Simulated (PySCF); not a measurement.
Gas-phase reaction: CH3Cl → Cl + CH3

Computed with PySCF and rigid-rotor harmonic-oscillator thermochemistry at 1 bar. The comparison is the NASA 1993 polynomial table, which mixes measured and estimated data. † marks an energy on the PBE0/def2-TZVP geometry and frequencies; other levels use their own. CCSD(T) freezes the core. 6-31G* has spherical d functions here. Open shells (unrestricted): Cl (multiplicity 2, electronic degeneracy 6), CH3 (multiplicity 2); the rest are closed-shell singlets. Spin-orbit splitting is ignored; it lowers the true energy and changes the entropy of Cl. B3LYP is the form with VWN-RPA correlation. CCSD(T) isn't extrapolated to the basis-set limit; its ΔH°(298 K) is 313.0 kJ in def2-SVP and 337.5 kJ in def2-TZVPP. The harmonic model lacks anharmonicity and excited electronic states, which grow with temperature; levels with a mode under 35 cm⁻¹ are left out.

```
level                ΔH°(298 K), kJ  minus table  ΔG°(1800 K), kJ
-------------------  --------------  -----------  ---------------
table                         350.2            -            107.6
B3LYP/6-31G*                  336.9        -13.3             87.3
CCSD(T)/def2-TZVPP†           337.5        -12.7             89.5
PBE0/def2-QZVP†               349.5         -0.7            101.4
PBE0/def2-SVP†                344.6         -5.6             96.5
ωB97M-V/def2-TZVP†            357.0          6.8            108.9
```
